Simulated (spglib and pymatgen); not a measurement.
**NaPr(SeO4)2: a form to analyse**

An unreduced description of a crystal follows.

```yaml
crystal:
  lattice:
    - [-6.75964, -7.53677, -3.26248]
    - [7.79641, 8.51040, -3.83943]
    - [6.00115, -0.08468, 9.46745]
  atoms:
    - { symbol: Na, position: [0.78555, 0.06187, 0.22930] }
    - { symbol: Na, position: [0.58355, 0.99547, 0.54230] }
    - { symbol: O, position: [0.54135, 0.63037, 0.74750] }
    - { symbol: O, position: [0.05585, 0.12147, 0.68370] }
    - { symbol: O, position: [0.17075, 0.19137, 0.16020] }
    - { symbol: O, position: [0.00865, 0.31827, 0.15870] }
    - { symbol: O, position: [0.42805, 0.48407, 0.05360] }
    - { symbol: O, position: [0.59715, 0.37297, 0.13700] }
    - { symbol: O, position: [0.82775, 0.42697, 0.02410] }
    - { symbol: O, position: [0.16005, 0.51257, 0.72120] }
    - { symbol: O, position: [0.94105, 0.57327, 0.71800] }
    - { symbol: O, position: [0.31325, 0.93587, 0.08790] }
    - { symbol: O, position: [0.36045, 0.73907, 0.61290] }
    - { symbol: O, position: [0.20905, 0.54477, 0.05040] }
    - { symbol: O, position: [0.27035, 0.20927, 0.53190] }
    - { symbol: O, position: [0.77195, 0.68437, 0.63460] }
    - { symbol: O, position: [0.19835, 0.86597, 0.61140] }
    - { symbol: O, position: [0.09875, 0.84807, 0.23970] }
    - { symbol: Pr, position: [0.58035, 0.28077, 0.33150] }
    - { symbol: Pr, position: [0.78875, 0.77657, 0.44010] }
    - { symbol: Se, position: [0.82485, 0.60057, 0.74280] }
    - { symbol: Se, position: [0.54425, 0.45677, 0.02880] }
    - { symbol: Se, position: [0.54985, 0.76077, 0.80350] }
    - { symbol: Se, position: [0.81925, 0.29657, 0.96810] }
```

Q: What is the symmetry of this crystal? Give space group, standard cell and sites.

A: Triclinic, point group -1, Pearson symbol aP24; the primitive cell holds 24 atoms. Sites, in one of the equivalent choices of origin:

Space group P-1 (No. 2); a = 6.714 Å, b = 7.243 Å, c = 7.478 Å, α = 80.82°, β = 83.05°, γ = 89.78°

| atom | site | symmetry | x | y | z |
|---|---|---|---|---|---|
| Na | 2i | 1 | 0.0678 | 0.6897 | 0.7243 |
| Pr | 2i | 1 | 0.3563 | 0.1936 | 0.8020 |
| Se | 2i | 1 | 0.1332 | 0.8144 | 0.2155 |
| Se | 2i | 1 | 0.4316 | 0.2851 | 0.2886 |
| O | 2i | 1 | 0.5683 | 0.0931 | 0.3171 |
| O | 2i | 1 | 0.2551 | 0.7400 | 0.3934 |
| O | 2i | 1 | 0.0345 | 0.0167 | 0.7616 |
| O | 2i | 1 | 0.5948 | 0.4655 | 0.2409 |
| O | 2i | 1 | 0.3235 | 0.8883 | 0.0491 |
| O | 2i | 1 | 0.0084 | 0.3515 | 0.8438 |
| O | 2i | 1 | 0.2881 | 0.2876 | 0.1203 |
| O | 2i | 1 | 0.2785 | 0.2949 | 0.4806 |

Coordinates from mp-560898 of the Materials Project (computed, not measured). Worked out with spglib and pymatgen to 0.01 Å.
